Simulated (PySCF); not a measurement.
Gas-phase reaction: ZrI4 + 4 Br2 ⇌ ZrBr4 + 4 IBr

Computed with PySCF and rigid-rotor harmonic-oscillator thermochemistry at 1 bar. † marks an energy on the PBE0/def2-TZVP geometry and frequencies; other levels use their own. MP2 freezes the core. All species are closed-shell singlets. I, Zr: scalar-relativistic def2 core potential, no spin-orbit coupling. Br: all electrons, no relativistic terms. MP2 isn't extrapolated to the basis-set limit; its ΔH°(298 K) is -243.4 kJ in def2-SVP and -205.7 kJ in def2-TZVPP. The harmonic model lacks anharmonicity and excited electronic states, which grow with temperature; levels with a mode under 35 cm⁻¹ are left out. Soft modes under 120 cm⁻¹ make the harmonic entropy rough for ZrI4, ZrBr4.

ΔH° and ΔS° at 298 K: HF/def2-TZVP† -283 kJ, 21 J/K; M06-2X/def2-TZVP† -240 kJ, 21 J/K; MP2/def2-SVP† -243 kJ, 21 J/K; PBE0/def2-TZVP -244 kJ, 21 J/K; r2SCAN/def2-TZVP† -252 kJ, 21 J/K; ωB97X-V/def2-TZVP† -258 kJ, 21 J/K.

### Question
With the heat capacities included, give log10 K (1 bar) at 500, 800, 1800, 2000, 2500 K from HF/def2-TZVP†, M06-2X/def2-TZVP†, MP2/def2-SVP†, PBE0/def2-TZVP, r2SCAN/def2-TZVP†, ωB97X-V/def2-TZVP†.

### Answer
| T (K) | HF/def2-TZVP† | M06-2X/def2-TZVP† | MP2/def2-SVP† | PBE0/def2-TZVP | r2SCAN/def2-TZVP† | ωB97X-V/def2-TZVP† |
|---|---|---|---|---|---|---|
| 500 | 30.6 | 26.2 | 26.5 | 26.6 | 27.4 | 28.0 |
| 800 | 19.5 | 16.8 | 17.0 | 17.0 | 17.5 | 17.9 |
| 1800 | 9.3 | 8.1 | 8.2 | 8.2 | 8.4 | 8.6 |
| 2000 | 8.5 | 7.4 | 7.4 | 7.5 | 7.7 | 7.8 |
| 2500 | 7.0 | 6.1 | 6.2 | 6.2 | 6.3 | 6.5 |
